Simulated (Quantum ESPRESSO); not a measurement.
Cs$_{2}$LiYF$_{6}$, space group Fm-3m (No. 225):

```yaml
crystal:
  lattice:
    - [0.00000, 4.48083, 4.48083]
    - [4.48083, 0.00000, 4.48083]
    - [4.48083, 4.48083, 0.00000]
  atoms:
    - { symbol: Cs, position: [0.25000, 0.25000, 0.25000] }
    - { symbol: Cs, position: [0.75000, 0.75000, 0.75000] }
    - { symbol: Li, position: [0.50000, 0.50000, 0.50000] }
    - { symbol: Y, position: [0.00000, 0.00000, 0.00000] }
    - { symbol: F, position: [0.24672, 0.24672, 0.75328] }
    - { symbol: F, position: [0.75328, 0.75328, 0.24672] }
    - { symbol: F, position: [0.75328, 0.24672, 0.24672] }
    - { symbol: F, position: [0.24672, 0.75328, 0.75328] }
    - { symbol: F, position: [0.24672, 0.75328, 0.24672] }
    - { symbol: F, position: [0.75328, 0.24672, 0.75328] }
```
The cell comes from the Materials Project (a computed structure). It is Cs2LiYF6 in Fm-3m; whether this form has been observed was not checked. Stability against distortions was not tested. Forces on the atoms reach 0.13 eV/Å at this level. The run has no spin polarisation.

```tsv
site	Wyckoff letter	site symmetry
Cs	c	-43m
Li	b	m-3m
Y	a	m-3m
F	e	4mm
```

Cores are frozen. Against all-electron runs on small test molecules, this scheme's |Vzz| missed by −6 to +4 % (−29 % in KF) on F.

**Question.** Where does symmetry force the field gradient to vanish or to be axial, and what does the PAW reconstruction of the field gradient on a scalar-relativistic PBE ground state (a modified build of Quantum ESPRESSO, JTH datasets) give?

**Answer.** 
```json
[
 {"site": "Cs", "by symmetry": "vanishes (cubic site)", "Vzz (a.u.)": "0", "η_Q": "–"},
 {"site": "Li", "by symmetry": "vanishes (cubic site)", "Vzz (a.u.)": "0", "η_Q": "–"},
 {"site": "Y", "by symmetry": "vanishes (cubic site)", "Vzz (a.u.)": "0", "η_Q": "–"},
 {"site": "F", "by symmetry": "axial, η = 0 (an axis of order 3 or more)", "Vzz (a.u.)": "0.259", "η_Q": "0.00"}
]
```
